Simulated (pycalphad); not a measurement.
An equivalent pycalphad script:

```python
from pycalphad import Database, equilibrium, calculate, variables as v
import numpy as np
db = Database('COST507.tdb')
comps = ['AL', 'W', 'VA']
phases = ['AL12W', 'AL2W', 'AL4W', 'AL5W', 'AL77W23', 'AL7W3', 'BCC_A2', 'FCC_A1', 'LIQUID']
eq = equilibrium(db, comps, phases, {v.X('W'): 0.903, v.T: np.arange(3050, 499, -75), v.P: 101325, v.N: 1}, output=['HM', 'SM'])
```

All values are pycalphad results on the COST 507 light-alloy database (1999) (1 atm), not direct measurements. No gas phase is included, though pure Al would boil below 2777 °C. The data set is of 1999 and partly superseded. Phase fractions are per mole of atoms. Kinetics are ignored, which matters at the lower temperatures.

Results at three of the temperatures:

```
T = 1100.00 K, P = 101325 Pa, N = 1 mol of atoms
G = -53307 J/mol, H = 20483 J/mol, S = 67.08 J/(mol K)  (SER reference)
chemical potentials (J/mol): Al -59838, W -52605
phase             fraction      x(Al)       x(W)
BCC_A2              0.9897     0.0897     0.9103
AL4W                0.0103     0.8000     0.2000
```

```
T = 1025.00 K, P = 101325 Pa, N = 1 mol of atoms
G = -48351 J/mol, H = 18311 J/mol, S = 65.04 J/(mol K)  (SER reference)
chemical potentials (J/mol): Al -55226, W -47613
phase             fraction      x(Al)       x(W)
BCC_A2              0.9773     0.0806     0.9194
AL4W                0.0227     0.8000     0.2000
```

```
T = 650.00 K, P = 101325 Pa, N = 1 mol of atoms
G = -26196 J/mol, H = 7804 J/mol, S = 52.31 J/(mol K)  (SER reference)
chemical potentials (J/mol): Al -35123, W -25237
phase             fraction      x(Al)       x(W)
BCC_A2              0.9234     0.0387     0.9613
AL4W                0.0766     0.8000     0.2000
```

Changes of the phase set, refined by bisection:

```json
[
 {"T (°C)": "1666.1", "phases above": "bcc + liquid", "phases below": "bcc"},
 {"T (°C)": "885.7", "phases above": "bcc", "phases below": "AL4W + bcc"}
]
```

Database names, with the compositions (at.%) that they take in these runs: AL4W: Al 80 W 20. BCC_A2 is bcc.
